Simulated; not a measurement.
Relaxation path of [pentachlorodisilane]+ (multiplicity 4). Method: PBE/def2-SVP, unrestricted.

```xyz
8

Cl     1.6465    -1.9152     0.7799
Si     1.2148    -0.1772    -0.0684
Cl     2.1983     1.2823     0.7732
Si    -1.1114     0.1421     0.0198
Cl    -1.8504     0.3582     1.8909
Cl    -1.5952     1.9261    -0.9571
Cl    -2.1184    -1.3143    -0.9279
H      1.6158    -0.3020    -1.5104
```
Charge +1, spin multiplicity 4.

Energy above the end point at the optimiser's evaluations (trial steps that it rejected included):

(evaluation, kcal/mol): (1, 70.30); (7, 15.76); (13, 7.81); (19, 1.44); (25, 0.74); (31, 0.47); (38, 0.21); (44, 0.12); (50, 0.05); (56, 0.01); (62, 0.00); (68, 0.00)

Distances along the way (Å):

```tsv
evaluation	Cl3–Cl5	Si2–Si4
1	4.30	2.35
14	4.11	4.98
27	2.82	4.94
41	2.82	5.36
54	2.84	5.79
68	2.85	5.87
```

Outcome: it ends as a complex of Cl2HSi + Cl3Si (closest contact Cl3···Cl5 2.8 Å, total charge +1); very flat minimum (lowest mode 6 cm⁻¹; its symmetry is not resolved) (C1). Which piece holds the charge and spin is not read from the run. At this level the state lies 76.9 kcal/mol above the end found at multiplicity 2. <S²> = 3.75.
